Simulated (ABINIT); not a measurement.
# ABINIT run on TiPt3 (Pm-3m, 4 atoms in the cell): self-consistent single point

Level of theory: PBE, norm-conserving pseudopotentials (PseudoDojo nc-sr-05 PBE standard) (plane waves; ABINIT).

Input as run:

```
# TiPt3, PseudoDojo nc-sr-05 PBE standard
pp_dirpath "./"
pseudos "Ti.upf, Pt.upf"
acell 3*1.0 Angstrom
rprim
         3.9245300000    0.0000000000    0.0000000000
         0.0000000000    3.9245300000    0.0000000000
         0.0000000000    0.0000000000    3.9245300000
natom 4
ntypat 2
znucl 22 78
typat 1 2 2 2
xcart
         0.0000000000    0.0000000000    0.0000000000
         3.7081434339    3.7081434339    0.0000000000
         0.0000000000    3.7081434339    3.7081434339
         3.7081434339    0.0000000000    3.7081434339
ecut 84 Ry
occopt 7
tsmear 0.00367493
nband 42
kptopt 1
ngkpt 6 6 6
nshiftk 1
shiftk 0 0 0
nstep 50
tolvrs 1.0e-10
prtwf 0
prtden 0
enunit 1
```

Output, abridged:

```
 Symmetries : space group Pm -3 m (#221); Bravais cP (primitive cubic)

 -outvars: echo values of preprocessed input variables --------
            acell      1.8897261329E+00  1.8897261329E+00  1.8897261329E+00 Bohr
             ecut      4.20000000E+01 Hartree
           enunit           1
              ixc     -101130
         kptrlatt        6    0    0      0    6    0      0    0    6
          kptrlen      4.44977214E+01
            natom           4
            nband          42
            ngfft          45      45      45
             nkpt          20
            nstep          50
             nsym          48
           ntypat           2
           occopt           7
            rprim      3.9245300000E+00  0.0000000000E+00  0.0000000000E+00
                       0.0000000000E+00  3.9245300000E+00  0.0000000000E+00
                       0.0000000000E+00  0.0000000000E+00  3.9245300000E+00
          spgroup         221
           tolvrs      1.00000000E-10
           tsmear      3.67493000E-03 Hartree
            typat      1  2  2  2
             xred      0.0000000000E+00  0.0000000000E+00  0.0000000000E+00
                       5.0000000000E-01  5.0000000000E-01  0.0000000000E+00
                       0.0000000000E+00  5.0000000000E-01  5.0000000000E-01
                       5.0000000000E-01  0.0000000000E+00  5.0000000000E-01
            znucl       22.00000   78.00000

== DATASET  1 ==================================================================

 Real(R)+Recip(G) space primitive vectors, cartesian coordinates (Bohr,Bohr^-1):
 R(1)=  7.4162869  0.0000000  0.0000000  G(1)=  0.1348384  0.0000000  0.0000000
 R(2)=  0.0000000  7.4162869  0.0000000  G(2)=  0.0000000  0.1348384  0.0000000
 R(3)=  0.0000000  0.0000000  7.4162869  G(3)=  0.0000000  0.0000000  0.1348384
 Unit cell volume ucvol=  4.0790551E+02 bohr^3
 Angles (23,13,12)=  9.00000000E+01  9.00000000E+01  9.00000000E+01 degrees

 getcut: wavevector=  0.0000  0.0000  0.0000  ngfft=  45  45  45
         ecut(hartree)=     42.000   => boxcut(ratio)=   2.03365

12 -101130 2 -1 1586                          pspcod,pspxc,lmax,lloc,mmax
     nproj     2     2     2     0

12 -101130 3 -1 1374                          pspcod,pspxc,lmax,lloc,mmax
     nproj     2     2     2     2

   6.22398998E+03                                ecore*ucvol(ha*bohr**3)

_setup2: Arith. and geom. avg. npw (full set) are    5302.653    5302.629

--- !BeginCycle
solver: {iscf: 7, nstep: 50, nline: 4, wfoptalg: 0, }
tolerances: {tolvrs: 1.00E-10, }
...

     iter   Etot(hartree)      deltaE(h)  residm     vres2
 ETOT  1  -450.59853396959    -4.506E+02 3.158E-01 1.969E+03
 ETOT  2  -450.03447874363     5.641E-01 9.089E-02 8.083E+03
 ETOT  3  -451.22325307116    -1.189E+00 3.669E-02 2.135E+02
 ETOT  4  -451.25828929612    -3.504E-02 1.078E-02 2.658E-01
 ETOT  5  -451.25811031976     1.790E-04 2.380E-03 1.532E+00
 ETOT  6  -451.25827060803    -1.603E-04 2.523E-03 4.756E-01
 ETOT  7  -451.25834580736    -7.520E-05 6.887E-04 6.618E-03
 ETOT  8  -451.25834685571    -1.048E-06 8.230E-04 3.736E-05
 ETOT  9  -451.25834686166    -5.949E-09 2.058E-04 4.677E-07
 ETOT 10  -451.25834686171    -5.690E-11 2.312E-04 1.124E-07
 ETOT 11  -451.25834686174    -2.905E-11 6.925E-05 1.476E-11

 At SCF step   11       vres2   =  1.48E-11 < tolvrs=  1.00E-10 =>converged.

 Cartesian components of stress tensor (hartree/bohr^3)
  sigma(1 1)= -1.33965480E-04  sigma(3 2)=  0.00000000E+00
  sigma(2 2)= -1.33965480E-04  sigma(3 1)=  0.00000000E+00
  sigma(3 3)= -1.33965480E-04  sigma(2 1)=  0.00000000E+00

 ----iterations are completed or convergence reached----

 reduced coordinates (array xred) for    4 atoms
       0.000000000000      0.000000000000      0.000000000000
       0.500000000000      0.500000000000      0.000000000000
       0.000000000000      0.500000000000      0.500000000000
       0.500000000000      0.000000000000      0.500000000000
 cartesian forces (eV/Angstrom) at end:
    1     -0.00000000000000    -0.00000000000000    -0.00000000000000
    2     -0.00000000000000    -0.00000000000000    -0.00000000000000
    3     -0.00000000000000    -0.00000000000000    -0.00000000000000
    4     -0.00000000000000    -0.00000000000000    -0.00000000000000
 frms,max,avg= 0.0000000E+00 0.0000000E+00   0.000E+00  0.000E+00  0.000E+00 e/A
 length scales=  1.889726132886  1.889726132886  1.889726132886 bohr
              =  1.000000000000  1.000000000000  1.000000000000 angstroms
 Fermi (or HOMO) energy (eV) =  15.88621   Average Vxc (eV)= -13.97663
 Eigenvalues (   eV  ) for nkpt=  20  k points:
 kpt#   1, nband= 42, wtk=  0.00463, kpt=  0.0000  0.0000  0.0000 (reduced coord)
 -83.27063  -83.23804  -83.23804  -42.36432  -37.55955  -37.55955  -37.55955  -37.38481
 -37.38481  -37.38481  -37.23839  -37.23839  -37.23839  -18.58781  -18.58781  -18.58781
   5.82149    8.63562    8.98652    8.98652    9.29025    9.29025    9.29025   12.32272
  12.32272   12.32272   14.20090   14.20090   15.32598   15.87601   15.87601   15.87601
  17.20180   17.20180   17.43765   17.43765   17.43765   17.81749   17.81749   17.81749
  24.03956   24.03956
 prteigrs : prtvol=0 or 1, do not print more k-points.

--- !EnergyTerms
comment             : Components of total free energy in Hartree
kinetic             :  1.35074841456155E+02
hartree             :  7.10388682657274E+01
xc                  : -8.01042744468203E+01
Ewald energy        : -3.40722643099480E+02
psp_core            :  1.52584113242793E+01
local_psp           : -2.76502906124221E+02
non_local_psp       :  2.46996354044721E+01
internal            : -4.51258067219888E+02
'-kT*entropy'       : -2.79641853881907E-04
total_energy        : -4.51258346861742E+02
total_energy_eV     : -1.22793640964839E+04
band_energy         : -3.56092257727186E+01
...

-Cartesian components of stress tensor (GPa)         [Pressure=  3.9414E+00 GPa]
- sigma(1 1)= -3.94139984E+00  sigma(3 2)=  0.00000000E+00
- sigma(2 2)= -3.94139984E+00  sigma(3 1)=  0.00000000E+00
- sigma(3 3)= -3.94139984E+00  sigma(2 1)=  0.00000000E+00

 Calculation completed.
```

The run converged in 11 iterations.

The starting cell comes from a database of computed structures (which also holds hypothetical and non-ambient phases and stackings), without a prior relaxation at this level. Spin polarisation is off. With a pressure of about 4 GPa the cell is away from its equilibrium volume at this level.

Cost on one core of a shared machine: roughly 2 min.
